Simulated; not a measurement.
**Site preference of a vacancy of Ag in 60-degree dislocation dipole in a Rh-Ag solid solution (288 atoms)**

Aim: make a vacancy of Ag at several sites of 60-degree dislocation dipole in a Rh-Ag solid solution (288 atoms), relax each, and compare their energies.

Calculated with an electronic-structure code; Kohn-Sham DFT, revPBE, PAW (set soft_2), plane waves.

### 1. Starting point

The cell holds 288 atoms: 252 Rh and 36 Ag. Its edges and angles: a = 37.604 Å, b = 19.988 Å, c = 5.428 Å, α = 91.9°, β = 90.0°, γ = 86.6°. It derives from Rh and Ag. Fcc Rh lattice (a = 3.8379 Å, the value set for the mixture), x, y, z along [11-2], [111], [1-10], 8 x 3 x 2 periods; two opposite 60-degree dislocations along z, half a cell apart on one glide plane, laid by the isotropic elastic field summed over images, cell tilted by half the Burgers vector; 36 of 288 Rh sites given to Ag at random (lattice constant by Vegard's rule between Rh and Ag); not relaxed, displaced by a Gaussian of 0.02 Å.

Limits known from the start: The cell is under 6 Å thick along one periodic direction, so every atom has periodic images of itself close by, which move with it.

### 2. Single point at the start

A single point comes first, to see the forces before anything moves.

The input, input.yaml:

```yaml
crystal:
  lattice:
    - [37.60359, 0.0, 0.0]
    - [1.1751, 19.94231, -0.67845]
    - [0.0, 0.0, 5.42761]
  atoms:
    - { symbol: Rh, position: [0.93111, 0.00216, 0.79763] }
    - { symbol: Ag, position: [0.96924, 0.10945, 0.79395] }
    - { symbol: Rh, position: [0.93118, 0.00201, 0.30073] }
    - { symbol: Rh, position: [0.96966, 0.11005, 0.29492] }
    - { symbol: Rh, position: [0.86785, 0.00999, 0.5525] }
    - { symbol: Ag, position: [0.9065, 0.11655, 0.5501] }
    - { symbol: Rh, position: [0.94683, 0.22289, 0.5516] }
    - { symbol: Ag, position: [0.80639, 0.01705, 0.79716] }
    - { symbol: Rh, position: [0.84486, 0.12305, 0.8037] }
    - { symbol: Rh, position: [0.88313, 0.2299, 0.81023] }
    - { symbol: Rh, position: [0.92397, 0.33499, 0.80574] }
    - { symbol: Rh, position: [0.96637, 0.44023, 0.80594] }
    - { symbol: Rh, position: [0.86741, 0.01061, 0.05451] }
    - { symbol: Rh, position: [0.90749, 0.11653, 0.05006] }
    - { symbol: Rh, position: [0.94637, 0.224, 0.05599] }
    - { symbol: Rh, position: [0.80547, 0.01633, 0.30296] }
    - { symbol: Rh, position: [0.84441, 0.12436, 0.30542] }
    - { symbol: Rh, position: [0.88347, 0.22902, 0.30688] }
    - { symbol: Ag, position: [0.9242, 0.33597, 0.31149] }
    - { symbol: Rh, position: [0.96728, 0.44119, 0.30937] }
    - { symbol: Rh, position: [0.74308, 0.01924, 0.5424] }
    - { symbol: Ag, position: [0.78155, 0.12857, 0.55457] }
    - { symbol: Ag, position: [0.82093, 0.23829, 0.57073] }
    - { symbol: Ag, position: [0.85967, 0.34157, 0.56144] }
    - { symbol: Ag, position: [0.90311, 0.44824, 0.56053] }
    - { symbol: Rh, position: [0.94655, 0.55289, 0.55714] }
    - { symbol: Rh, position: [0.68153, 0.0157, 0.78438] }
    - { symbol: Rh, position: [0.71911, 0.12844, 0.80635] }
    - { symbol: Rh, position: [0.75754, 0.24026, 0.81526] }
    - { symbol: Rh, position: [0.79651, 0.35004, 0.82665] }
    - { symbol: Rh, position: [0.83861, 0.45501, 0.81554] }
    - { symbol: Rh, position: [0.88378, 0.55878, 0.80676] }
    [... 250 atom lines left out ...]
    - { symbol: Rh, position: [0.07778, 0.87239, 0.54415] }
    - { symbol: Rh, position: [0.0154, 0.88146, 0.7959] }
    - { symbol: Rh, position: [0.99195, 0.66194, 0.05304] }
    - { symbol: Ag, position: [0.03694, 0.769, 0.04888] }
    - { symbol: Rh, position: [0.07853, 0.87306, 0.04143] }
    - { symbol: Ag, position: [0.01495, 0.88143, 0.29252] }
kpoints:
  mp_grid: { grid: [1, 1, 4] }
hamiltonian:
  xc: revpbe
scf:
  occupations: { method: fermi_dirac, width: 0.1 }
output:
  forces: true
```

Launch:

```
> dft run input.yaml --threads 32 --pin off --max-ram 143360MiB --backend cuda --events-out ev --progress --plain --runs-dir out
```

Numbers of over 12 decimals in the logs are rounded to 6 here.

Log:

```text
Engine: dft, aarch64-unknown-linux-gnu
Pseudopotentials: kind: paw
Pseudopotential: Rh, paw, valence charge 17, recommended cutoff 420 eV (normal), Rh.paw
Pseudopotential: Ag, paw, valence charge 19, recommended cutoff 420 eV (normal), Ag.paw
Functional definition: revPBE
  parameter kappa = 1.245
  parameter beta = 0.066725
  exchange = pbe_x(kappa = kappa, mu = beta*pi^2/3)
  correlation = pbe_c(beta = beta)
device memory: the entry about to start is reckoned to put 153.5 GiB on a device that reports 182.5 GiB free
GPU FFT provider: cuFFT
GPU libraries: cuBLAS 13.8.1, cuFFT 12.4.0, cuSOLVER 12.3.2
GPU matrix products: emulated (plane waves: as basis.precision tells), large ones in fixed point in workspaces of 1.00 GiB
Crystal: 288 atoms, lattice volume = 4070.178 Å³
Basis set: ecut = 420 eV, 79461 PW (Γ), exchange–correlation on 512×270×80 points (8 copies of the dense FFT grid, shifted against one another)
Bands: 2913, of which v1, the nominal top of the filled ones, is band 2484 counted from 1 (2483 counted from 0)
Symmetry: 1 space group operations
Space group: P1 (ITA 1), of the structure as read, at distance tolerance 1.6e-4 Å
k-points: 3 of 4 (time reversal used)
Non-local potential: Rh, projectors of the file, l = 0: 3, l = 1: 2, l = 2: 2, l = 3: 1
Non-local potential: Ag, projectors of the file, l = 0: 3, l = 1: 2, l = 2: 2, l = 3: 1
PAW form: soft (Blöchl's): semilocal exchange-correlation on the pseudo side does not see the compensation charge
PAW frozen core: Rh, regenerated for the run's functional, and the local potential with it (the file was generated under x = pbe(κ = 0.804, μ = 0.219515), c = pbe(β = 0.066725))
PAW frozen core: Ag, regenerated for the run's functional, and the local potential with it (the file was generated under x = pbe(κ = 0.804, μ = 0.219515), c = pbe(β = 0.066725))
PAW one-centre angular grid: Rh, 590 points (default); XC on 64 Gauss nodes
PAW one-centre angular grid: Ag, 590 points (default); XC on 64 Gauss nodes
Initial density: superposition of atomic densities (neutral atoms: chi_scale 0, normalization atom), corrected by the library's trained network
Initial wavefunctions: pseudopotential atomic-orbital guess
GPU buffer pool allocated for 1382400 grid points (all kernels)
GPU transforms: local potential and band sums: pruned to the plane-wave sphere, on 250×135×40
GPU projectors: on the FFT box's points about the atoms, with room for 2718072 of them (8 bands a pass); a geometry past the room, sums that fail their trial, or a want of GPU memory keeps the tables, and a block in half precision can take them where they are the faster
Functional: x = revpbe(κ = 1.245, μ = 0.219515), c = pbe(β = 0.066725)
SCF iter   1: F=—  HF=-1888281.500942 eV  |F-HF|=—  |Δ(HF+E_count)|=         —  Δρ=1.65e-2  dr2=3.28e2  ethr=1.77e-3  ⟨swp⟩=4.3  Hψ=25540  notcnv=0  defer=175
preconditioner: auto → Kerker (q_TF=auto, 2.820 Å⁻¹)  [metal: Δε(μ)=0.002 eV  Ē_g=5.985 eV  σ=0.100 eV  W_gap=0.01  n_scr=1568 (ndim 8)  ℏωp=30.0 eV  f_vac=0.000  D(μ)=425.79/eV (n_scr^D=5654)]
SCF iter   2: F=—  HF=-1888280.725908 eV  |F-HF|=—  |Δ(HF+E_count)|=   7.75e-1  Δρ=7.39e-3  dr2=9.92e1  ethr=1.77e-3  ⟨swp⟩=1.0  Hψ=10050  notcnv=0  defer=177
SCF iter   3: F=—  HF=-1888280.431278 eV  |F-HF|=—  |Δ(HF+E_count)|=   2.95e-1  Δρ=1.25e-3  dr2=5.27e0  ethr=1.77e-3  ⟨swp⟩=1.0  Hψ=8246  notcnv=0  defer=177
SCF iter   4: F=—  HF=-1888280.420905 eV  |F-HF|=—  |Δ(HF+E_count)|=   1.04e-2  Δρ=4.24e-4  dr2=3.72e-1  ethr=1.06e-4  ⟨swp⟩=1.0  Hψ=8246  notcnv=0  defer=351
SCF iter   5: F=—  HF=-1888280.452946 eV  |F-HF|=—  |Δ(HF+E_count)|=   3.20e-2  Δρ=1.59e-4  dr2=1.42e-2  ethr=7.48e-6  ⟨swp⟩=1.0  Hψ=8246  notcnv=0  defer=351
SCF iter   6: F=—  HF=-1888280.352539 eV  |F-HF|=—  |Δ(HF+E_count)|=   1.00e-1  Δρ=5.48e-5  dr2=5.24e-4  ethr=2.85e-7  ⟨swp⟩=1.0  Hψ=8246  notcnv=0  defer=351
SCF iter   7: F=—  HF=-1888280.387916 eV  |F-HF|=—  |Δ(HF+E_count)|=   3.54e-2  Δρ=2.05e-5  dr2=1.14e-4  ethr=1.06e-8  ⟨swp⟩=1.3  Hψ=8740  notcnv=0  defer=431
SCF iter   8: F=—  HF=-1888280.387912 eV  |F-HF|=—  |Δ(HF+E_count)|=   3.44e-6  Δρ=5.95e-6  dr2=1.78e-5  ethr=2.30e-9  ⟨swp⟩=1.0  Hψ=8246  notcnv=0  defer=431
SCF iter   9: F=—  HF=-1888280.387912 eV  |F-HF|=—  |Δ(HF+E_count)|=   5.24e-7  Δρ=2.50e-6  dr2=3.48e-6  ethr=3.58e-10  ⟨swp⟩=1.7  Hψ=8248  notcnv=0  defer=431
SCF iter  10: F=-1888280.387911 eV  HF=-1888280.387911 eV  |F-HF|=2.35e-7  |Δ(HF+E_count)|=   4.28e-8  Δρ=7.13e-7  dr2=2.42e-7  ethr=2.01e-11  ⟨swp⟩=2.3  Hψ=16234  notcnv=0
SCF 1 converged in 10 iterations: F = -1888280.387911 eV  dr2 = 2.42e-7
  greatest PAW one-centre occupation: 1.000 electrons in one spin orbital (limit 2), on the Ag atom at site 253 (counted from 0), in its partial waves of l = 0
SCF converged after 10 iterations
Free energy (F): -1888280.387911 eV
Harris-Foulkes:  -1888280.387911 eV  (|F-HF|=2.35e-7)
Internal energy: -1888266.115515 eV  (E = F + TS)
E sigma→0 (E₀):  -1888273.251713 eV
Entropy (-TS):   -14.272396 eV (-49.557 meV/atom)
Fermi energy:    21.620240 eV
--- Per-component energies (eV) ---
  E_band       = -29514.486371
  E_kinetic    = 163598.744889
  E_local      = -477215.519488  (includes V_loc(G=0)·N_el)
  E_nonlocal   = 92168.481009
  E_hartree    = 176824.371743
  E_xc         = -62655.700946
  E_vxc        = -78697.571212  (∫ρ·V_xc dr)
  E_paw        = -1045909.521213  (= ΣΔE_a)
  E_vpaw       = -83017.589222  (= ΣTr[D̂ρ^β])
  E_aug_tail   = 0.235439  (compensation charges beyond the density's cutoff)
  E_ewald      = -735055.481061
  E_core_change = -21.725887  (= ΣΔE_core)
  E_smearing   = -14.272396  (= −TS)
  E_closure    = -0.000000  (closes the sum)
  Σ components = -1888280.387911   (vs F -1888280.387911, Δ=0.00e0)
--- Forces (eV/Å), atoms counted from 1 ---
[... 288 lines of forces left out ...]
  max |Σ_I F_I| component: 2.11e-4 eV/Å
```

It took 12 s on 1 × NVIDIA GB200 with 32 threads of Arm Neoverse V2, shared host; peak memory 2.7 GiB; 35 s of CPU time.

In the SCF lines HF is the Harris–Foulkes energy and dr2 the Hartree energy of the density residual, in eV; the loop may stop once dr2 is under the threshold and the program's other checks hold. Hψ counts applications of the Hamiltonian.

That memory is the host's; the program planned 154 GiB on the GPU.

The r.m.s. force at the start is 0.59 eV/Å.

### 3. Relaxation

The atoms are relaxed in the fixed cell, aiming at the force tolerance of the input.

The input, input.yaml:

```yaml
crystal:
  lattice:
    - [37.60359, 0.0, 0.0]
    - [1.1751, 19.94231, -0.67845]
    - [0.0, 0.0, 5.42761]
  atoms:
    [... the 288 atom lines of step 2 ...]
kpoints:
  mp_grid: { grid: [1, 1, 4] }
hamiltonian:
  xc: revpbe
scf:
  occupations: { method: fermi_dirac, width: 0.1 }
output:
  forces: true
relax:
  f_tol: 0.05
  max_steps: 120
```

Log:

```text
[...]
Crystal: 288 atoms, lattice volume = 4070.178 Å³
Basis set: ecut = 420 eV, 79461 PW (Γ), exchange–correlation on 512×270×80 points (8 copies of the dense FFT grid, shifted against one another)
Bands: 2981, of which v1, the nominal top of the filled ones, is band 2484 counted from 1 (2483 counted from 0)
Symmetry: 1 space group operations
[...]
k-points: 3 of 4 (time reversal used)
[...]
SCF iter   1: F=—  HF=-1888281.508158 eV  |F-HF|=—  |Δ(HF+E_count)|=         —  Δρ=1.65e-2  dr2=3.28e2  ethr=1.77e-3  ⟨swp⟩=4.3  Hψ=26287  notcnv=0  defer=377
[...]
SCF iter   2: F=—  HF=-1888280.730889 eV  |F-HF|=—  |Δ(HF+E_count)|=   7.77e-1  Δρ=7.43e-3  dr2=1.00e2  ethr=1.77e-3  ⟨swp⟩=1.0  Hψ=10287  notcnv=0  defer=378
[...]
SCF iter   8: F=-1888280.387895 eV  HF=-1888280.387912 eV  |F-HF|=1.70e-5  |Δ(HF+E_count)|=   3.55e-6  Δρ=5.76e-6  dr2=1.76e-5  ethr=1.26e-9  ⟨swp⟩=2.0  Hψ=20624  notcnv=0
SCF 1 converged in 8 iterations: F = -1888280.387895 eV  dr2 = 1.76e-5
[...]
relax step   1: F+E_penalty+E_count = -1888280.38789502 eV  Δ(F+E_penalty+E_count) = +0.000e0 eV  max|allowed force component| = 3.411e0 eV/Å  Δτ_max = 0.0000 Å  (8 SCF iters, dr2 threshold 6.25e-5 eV, accepted)
[... from here on, the SCF cycles and remarks between the steps are left out ...]
relax step   2: F+E_penalty+E_count = -1888289.73459343 eV  Δ(F+E_penalty+E_count) = -9.347e0 eV  max|allowed force component| = 7.140e-1 eV/Å  Δτ_max = 0.1947 Å  (7 SCF iters, dr2 threshold 1.00e-4 eV, accepted)
relax step   3: F+E_penalty+E_count = -1888291.48258662 eV  Δ(F+E_penalty+E_count) = -1.748e0 eV  max|allowed force component| = 5.164e-1 eV/Å  Δτ_max = 0.2000 Å  (8 SCF iters, dr2 threshold 3.19e-5 eV, accepted)
relax step   4: F+E_penalty+E_count = -1888292.92295150 eV  Δ(F+E_penalty+E_count) = -1.440e0 eV  max|allowed force component| = 3.724e-1 eV/Å  Δτ_max = 0.2000 Å  (8 SCF iters, dr2 threshold 1.67e-5 eV, accepted)
relax step   5: F+E_penalty+E_count = -1888294.12018968 eV  Δ(F+E_penalty+E_count) = -1.197e0 eV  max|allowed force component| = 4.037e-1 eV/Å  Δτ_max = 0.1966 Å  (8 SCF iters, dr2 threshold 7.21e-5 eV, accepted)
relax step   6: F+E_penalty+E_count = -1888296.01250429 eV  Δ(F+E_penalty+E_count) = -1.892e0 eV  max|allowed force component| = 6.634e-1 eV/Å  Δτ_max = 0.2000 Å  (8 SCF iters, dr2 threshold 8.47e-5 eV, accepted)
relax step   7: F+E_penalty+E_count = -1888297.44612254 eV  Δ(F+E_penalty+E_count) = -1.434e0 eV  max|allowed force component| = 3.510e-1 eV/Å  Δτ_max = 0.1946 Å  (7 SCF iters, dr2 threshold 1.00e-4 eV, accepted)
relax step   8: F+E_penalty+E_count = -1888298.32792193 eV  Δ(F+E_penalty+E_count) = -8.818e-1 eV  max|allowed force component| = 7.477e-2 eV/Å  Δτ_max = 0.1541 Å  (8 SCF iters, dr2 threshold 3.45e-5 eV, accepted)
relax step   9: F+E_penalty+E_count = -1888298.36231504 eV  Δ(F+E_penalty+E_count) = -3.439e-2 eV  max|allowed force component| = 3.114e-2 eV/Å  Δτ_max = 0.0442 Å  (10 SCF iters, accepted)
SCF converged after 10 iterations
Free energy (F): -1888298.362315 eV
[...]
Internal energy: -1888284.089159 eV  (E = F + TS)
E sigma→0 (E₀):  -1888291.225737 eV
Entropy (-TS):   -14.273156 eV (-49.560 meV/atom)
Fermi energy:    21.643416 eV
[...]
Σ components = -1888298.362315   (vs F -1888298.362315, Δ=0.00e0)
--- Forces (eV/Å), atoms counted from 1 ---
[... 288 lines of forces left out ...]
  max |Σ_I F_I| component: 5.65e-5 eV/Å
--- Relaxed structure (9 steps of the walk, 9 accepted, 0 SCFs on fresh bases) ---
  F+E_penalty+E_count = -1888298.36231504 eV   max|allowed force component| = 3.114e-2 eV/Å
  atoms:
[... 288 atom lines left out ...]
```

It took 97 s on 1 × NVIDIA GB200 with 32 threads; peak memory 3.2 GiB; 4.9 min of CPU time.

The relaxation converged after 9 steps, 18.0 eV below its start, with a largest force component of 0.031 eV/Å.

### 4. Single point at the relaxed geometry

One more single point at the end of the walk gives the fuller output and checks the residual forces.

The input, input.yaml:

```yaml
crystal:
  lattice:
    - [37.60359, 0.0, 0.0]
    - [1.1751, 19.94231, -0.67845]
    - [0.0, 0.0, 5.42761]
  atoms:
    - { symbol: Rh, position: [0.93378, 0.99053, 0.80592] }
    - { symbol: Ag, position: [0.9713, 0.10518, 0.79913] }
    - { symbol: Rh, position: [0.93397, 0.99075, 0.29939] }
    - { symbol: Rh, position: [0.97133, 0.10305, 0.29698] }
    - { symbol: Rh, position: [0.86982, 0.99352, 0.54414] }
    - { symbol: Ag, position: [0.90818, 0.1041, 0.55495] }
    [... 276 atom lines left out ...]
    - { symbol: Rh, position: [0.08485, 0.87564, 0.55464] }
    - { symbol: Rh, position: [0.01994, 0.88098, 0.79344] }
    - { symbol: Rh, position: [0.00919, 0.65832, 0.05031] }
    - { symbol: Ag, position: [0.04664, 0.76999, 0.05251] }
    - { symbol: Rh, position: [0.08691, 0.88088, 0.05417] }
    - { symbol: Ag, position: [0.0221, 0.88121, 0.29753] }
kpoints:
  mp_grid: { grid: [1, 1, 4] }
hamiltonian:
  xc: revpbe
scf:
  occupations: { method: fermi_dirac, width: 0.1 }
output:
  forces: true
  stress: true
  populations: true
  dos:
    method: { smearing: { sigma: 0.1 } }
    de: 0.1
    projected: { site_lists: { Ag: [Ag], Rh: [Rh] } }
  eigenvalues: true
  write_density: true
  write_potential: true
  volumetric_format: npy
```

Log:

```text
[...]
GPU FFT provider: cuFFT
GPU libraries: cuBLAS 13.8.1, cuFFT 12.4.0, cuSOLVER 12.3.2
[...]
Crystal: 288 atoms, lattice volume = 4070.178 Å³
Basis set: ecut = 420 eV, 79461 PW (Γ), exchange–correlation on 512×270×80 points (8 copies of the dense FFT grid, shifted against one another)
Bands: 2981, of which v1, the nominal top of the filled ones, is band 2484 counted from 1 (2483 counted from 0)
Symmetry: 1 space group operations
[...]
k-points: 3 of 4 (time reversal used)
[...]
GPU buffer pool allocated for 1382400 grid points (all kernels)
[...]
SCF iter   1: F=—  HF=-1888300.030219 eV  |F-HF|=—  |Δ(HF+E_count)|=         —  Δρ=2.03e-2  dr2=4.09e2  ethr=1.77e-3  ⟨swp⟩=4.3  Hψ=26287  notcnv=0  defer=374
[...]
SCF iter  11: F=-1888298.362298 eV  HF=-1888298.362298 eV  |F-HF|=3.07e-8  |Δ(HF+E_count)|=   6.10e-8  Δρ=4.12e-7  dr2=3.35e-8  ethr=2.01e-12  ⟨swp⟩=11.7  Hψ=48212  notcnv=0
SCF 1 converged in 11 iterations: F = -1888298.362298 eV  dr2 = 3.35e-8
[...]
SCF converged after 11 iterations
Free energy (F): -1888298.362298 eV
[...]
Internal energy: -1888284.089128 eV  (E = F + TS)
E sigma→0 (E₀):  -1888291.225713 eV
Entropy (-TS):   -14.273170 eV (-49.560 meV/atom)
Fermi energy:    21.643420 eV
[...]
--- Forces (eV/Å), atoms counted from 1 ---
[... 288 lines of forces left out ...]
  max |Σ_I F_I| component: 7.61e-5 eV/Å
--- Stress (GPa, compression-positive) ---
        9.756898       1.807448      -0.830442
        1.807448       9.634917       3.175586
       -0.830442       3.175586       9.585372
  P = ⅓ Tr σ = 9.6591 GPa (96.591 kbar)
--- Band table (eV) ---
[... left out ...]
--- Löwdin populations: 288 sites ---
  site symbol       q [e]
[... 288 lines, one an atom, left out ...]
  spilling = 0.006012 (of n_electrons = 4968.000000)
```

It took 23 s on 1 × NVIDIA GB200 with 32 threads; peak memory 14 GiB.

That memory is the host's; the program planned 165 GiB on the GPU.

Read from the output:

* free energy: -1888298.3623 eV
* free energy per atom: -6556.5915 eV/atom
* SCF cycles: 11
* pressure: 9.659 GPa
* r.m.s. force component: 0.0063 eV/Å
* longest force: 0.04262 eV/Å
* Fermi energy: 21.64 eV
* levels partly filled by over 2 per cent: 488
* spilling of the projection: 0.006012

States in the cell by windows of 1 eV, zero at the Fermi level; some projections on atomic orbitals stand beside the total:

```csv
from (eV),to (eV),total,Rh d,Ag d,Rh s
-14,-8,0.0,0.0,0.0,0.0
-8,-7,12.0,0.1,0.0,10.0
-7,-6,91.6,26.6,27.5,30.4
-6,-5,477.7,259.2,148.5,57.6
-5,-4,404.6,296.9,76.4,22.3
-4,-3,426.6,352.4,45.5,19.1
-3,-2,492.0,432.5,24.6,22.6
-2,-1,387.4,346.8,14.7,15.4
-1,0,390.1,357.9,13.2,11.6
0,1,363.4,333.7,5.1,17.7
1,2,63.0,31.6,0.8,20.5
2,3,81.3,26.2,1.0,31.6
3,4,69.3,14.4,0.5,27.7
4,5,57.4,8.0,0.3,19.4
```

The stored curve holds about 2682 of the 4968 electrons; the rest, give or take the few that broadening carries across the Fermi level, lie in deeper levels below its range.

Not all projections were asked for or kept, so they needn't add up to the total.

The levels nearest the highest filled one (over half full), pooled over k-points and spins:

```csv
level less the highest filled one (eV),occupation
-0.0085,1.04
-0.0053,1.03
-0.0053,1.03
-0.0018,1.01
-0.0017,1.01
0,1.00
0.0037,0.982
0.0052,0.975
0.0062,0.97
0.0072,0.965
0.0078,0.962
0.0112,0.945
```

488 levels are partly filled, by over 2 % (on the run's k-points), as in a metal. Within 0.4 eV of the Fermi level the largest share is Rh d (94 % of the projected weight).

(Part 1 of 2 ends here.)

[Logs are printed without paths, hosts, clocks, repeated set-up lines and the standing remarks that a program may print on its own settings, such as how far it seeks lower states.]

[Hosts, paths, dates, database ids (printed as entryN), source tags and the programs' standing remarks are cut or masked in the printed files.]
